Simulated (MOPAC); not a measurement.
Input for MOPAC: PM3 on CH4BBrO (SMILES COBBr).

```
PM3 1SCF PRECISE CHARGE=0 THREADS=1
CH4BBrO

C     -1.11682492 1    -0.13100022 1     0.11285195 1
O      0.01560553 1     0.69331083 1     0.39035380 1
B      1.29629327 1     0.42605695 1     0.15519666 1
Br     1.91247901 1    -1.23742200 1    -0.66053577 1
H     -1.62709654 1    -0.32914121 1     1.05429316 1
H     -0.82207745 1    -1.06837593 1    -0.35575188 1
H     -1.78132613 1     0.42370402 1    -0.54788367 1
H      2.12294725 1     1.22286757 1     0.44712645 1
```

It printed:

```
*******************************************************************************
 **                                                                           **
 **                              MOPAC v23.2.5                                **
 **                                                                           **
 *******************************************************************************
 ** MOPAC's Digital Object Identifier: https://doi.org/10.5281/zenodo.6511958 **
 **                                                                           **
 ** Please cite the open-source release paper for use of this MOPAC version:  **
 ** J. E. Moussa and J. J. P. Stewart (2026)                                  **
 ** MOPAC: An open-source semiempirical molecular orbital program             **
 ** J. Open Source Softw., 11(119), 8025, https://doi.org/10.21105/joss.08025 **
 *******************************************************************************

                              PM3 CALCULATION RESULTS

 *******************************************************************************
 *  PM3        - The PM3 Hamiltonian to be used
 *
 *
 *
 *                 CHARGE ON SYSTEM = 0
 *
 *
 *
 *  PRECISE    - TIGHTER CRITERIA TO BE USED
 *  1SCF       - DO 1 SCF AND THEN STOP
 *  THREADS=1  - MULTI-THREADING NOT USED
 *  T=         - A TIME OF 172800.0 SECONDS REQUESTED
 *  DUMP=N     - RESTART FILE WRITTEN EVERY 7200.0 SECONDS REQUESTED
 *******************************************************************************
PM3 1SCF PRECISE CHARGE=0 THREADS=1
 CH4BBrO

   ATOM   CHEMICAL          X               Y               Z
  NUMBER   SYMBOL      (ANGSTROMS)     (ANGSTROMS)     (ANGSTROMS)

     1       C         -1.11682492  *  -0.13100022  *   0.11285195  *
     2       O          0.01560553  *   0.69331083  *   0.39035380  *
     3       B          1.29629327  *   0.42605695  *   0.15519666  *
     4      Br          1.91247901  *  -1.23742200  *  -0.66053577  *
     5       H         -1.62709654  *  -0.32914121  *   1.05429316  *
     6       H         -0.82207745  *  -1.06837593  *  -0.35575188  *
     7       H         -1.78132613  *   0.42370402  *  -0.54788367  *
     8       H          2.12294725  *   1.22286757  *   0.44712645  *



          CARTESIAN COORDINATES

    NO.       ATOM           X           Y           Z

     1         C         -1.1168     -0.1310      0.1129
     2         O          0.0156      0.6933      0.3904
     3         B          1.2963      0.4261      0.1552
     4        Br          1.9125     -1.2374     -0.6605
     5         H         -1.6271     -0.3291      1.0543
     6         H         -0.8221     -1.0684     -0.3558
     7         H         -1.7813      0.4237     -0.5479
     8         H          2.1229      1.2229      0.4471

  H: (PM3): J. J. P. STEWART, J. COMP. CHEM. 10, 209 (1989).
  B: (PM3): J. J. P. STEWART, J. MOL. MOD., 10, 155-164 (2004)
  C: (PM3): J. J. P. STEWART, J. COMP. CHEM. 10, 209 (1989).
  O: (PM3): J. J. P. STEWART, J. COMP. CHEM. 10, 209 (1989).
 Br: (PM3): J. J. P. STEWART, J. COMP. CHEM. 10, 209 (1989).

           Empirical Formula: C H4 O B Br  =     8 atoms



      MOLECULAR POINT GROUP   :   Cs


      RHF CALCULATION, NO. OF DOUBLY OCCUPIED LEVELS = 12


 -------------------------------------------------------------------------------
 PM3 1SCF PRECISE CHARGE=0 THREADS=1
 CH4BBrO



     1SCF WAS SPECIFIED, SO BFGS WAS NOT USED
     SCF FIELD WAS ACHIEVED


                              PM3 CALCULATION
                                                       MOPAC v23.2.5 Linux




          FINAL HEAT OF FORMATION =        -77.22468 KCAL/MOL =    -323.10805 KJ/MOL


          COSMO AREA              =        112.21 SQUARE ANGSTROMS
          COSMO VOLUME            =         97.96 CUBIC ANGSTROMS

          IONIZATION POTENTIAL    =         11.570284 EV
          HOMO LUMO ENERGIES (EV) =        -11.570  0.422
          NO. OF FILLED LEVELS    =         12
          MOLECULAR WEIGHT        =        122.7560         POINT GROUP:  Cs

          MOLECULAR DIMENSIONS (Angstroms)

            Atom       Atom       Distance
            H     8    H     7     4.10756
           Br     4    H     5     2.93405
           Br     4    H     7     1.49169


          SCF CALCULATIONS        =          1





   ATOM   CHEMICAL          X               Y               Z
  NUMBER   SYMBOL      (ANGSTROMS)     (ANGSTROMS)     (ANGSTROMS)

     1       C         -1.11682492  *  -0.13100022  *   0.11285195  *
     2       O          0.01560553  *   0.69331083  *   0.39035380  *
     3       B          1.29629327  *   0.42605695  *   0.15519666  *
     4      Br          1.91247901  *  -1.23742200  *  -0.66053577  *
     5       H         -1.62709654  *  -0.32914121  *   1.05429316  *
     6       H         -0.82207745  *  -1.06837593  *  -0.35575188  *
     7       H         -1.78132613  *   0.42370402  *  -0.54788367  *
     8       H          2.12294725  *   1.22286757  *   0.44712645  *

                             CARTESIAN COORDINATES

   1    C       -1.116824920    -0.131000220     0.112851950
   2    O        0.015605530     0.693310830     0.390353800
   3    B        1.296293270     0.426056950     0.155196660
   4   Br        1.912479010    -1.237422000    -0.660535770
   5    H       -1.627096540    -0.329141210     1.054293160
   6    H       -0.822077450    -1.068375930    -0.355751880
   7    H       -1.781326130     0.423704020    -0.547883670
   8    H        2.122947250     1.222867570     0.447126450


           Empirical Formula: C H4 O B Br  =     8 atoms



      MOLECULAR POINT GROUP   :   Cs


                  EIGENVALUES
 -40.23959 -28.63592 -22.92847 -20.12908 -17.70915 -17.22129 -16.94529 -13.63125
 -13.29827 -12.37991 -11.69487 -11.57028   0.42220   0.46124   1.54228   3.19706
   3.43881   3.53728   3.63407   4.90982


              NET ATOMIC CHARGES AND DIPOLE CONTRIBUTIONS

  ATOM NO.   TYPE          CHARGE      No. of ELECS.   s-Pop       p-Pop
    1          C           0.050449        3.9496     1.13663     2.81292
    2          O          -0.089842        6.0898     1.72624     4.36360
    3          B          -0.068642        3.0686     1.12712     1.94152
    4         Br          -0.201907        7.2019     1.86435     5.33756
    5          H           0.049579        0.9504     0.95042
    6          H           0.055907        0.9441     0.94409
    7          H           0.049708        0.9503     0.95029
    8          H           0.154748        0.8453     0.84525
 DIPOLE           X         Y         Z       TOTAL
 POINT-CHG.    -2.015     1.373     0.805     2.568
 HYBRID        -0.596    -0.320    -0.094     0.683
 SUM           -2.611     1.053     0.712     2.904


          ATOMIC ORBITAL ELECTRON POPULATIONS

     Atom    s        px        py        pz
    1  C   1.13663   0.85732   0.94933   1.00627
    2  O   1.72624   1.25702   1.50473   1.60185
    3  B   1.12712   0.73646   0.71492   0.49015
    4 Br   1.86435   1.92063   1.56702   1.84992
    5  H   0.95042
    6  H   0.94409
    7  H   0.95029
    8  H   0.84525

 **********************
 *                    *
 * JOB ENDED NORMALLY *
 *                    *
 **********************




 == MOPAC DONE ==
```

The run finished.

Cost: very roughly 0.03 core-seconds.
